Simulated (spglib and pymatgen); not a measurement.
An unreduced description of a crystal follows.

```
LiMg
1.0
    4.92824     1.20701    -5.33370
   -3.52294     4.02792     0.37637
    9.58186    -2.63679     3.53627
Li Mg
6 6
Cartesian
  0.44595   1.15666  -0.67943
  3.48686   1.46958  -1.06827
  3.86372   1.53099   2.01381
 10.74191   0.75469  -1.96699
  7.70100   0.44177  -1.57815
  1.53691   3.45289  -2.42117
  6.11153   2.50684   0.16309
 -1.14352   3.22173   1.06181
  8.08442   0.50020   1.53190
  5.75761   2.42210  -2.90308
 12.69739  -1.23840  -0.63660
  5.44234  -0.52351   0.26212
```

**Question.** What is the symmetry of this crystal? Give space group, standard cell and sites.

**Answer.** Orthorhombic, point group mm2, Pearson symbol oS12; the primitive cell holds 6 atoms. Sites, in one of the equivalent choices of origin:

Space group Amm2 (No. 38); a = 5.018 Å, b = 9.279 Å, c = 5.387 Å, α = 90.00°, β = 90.00°, γ = 90.00°

| atom | site | symmetry | x | y | z |
|---|---|---|---|---|---|
| Li | 2a | mm2 | 0.0000 | 0.0000 | 0.3337 |
| Li | 4e | m.. | 0.5000 | 0.3333 | 0.0008 |
| Mg | 4d | m.. | 0.0000 | 0.3314 | 0.3296 |
| Mg | 2b | mm2 | 0.5000 | 0.5000 | 0.5055 |

The structure is the DFT-relaxed one (GGA, GGA+U or r2SCAN) of Materials Project entry mp-1094594. Analysis: spglib and pymatgen, 0.01 Å.
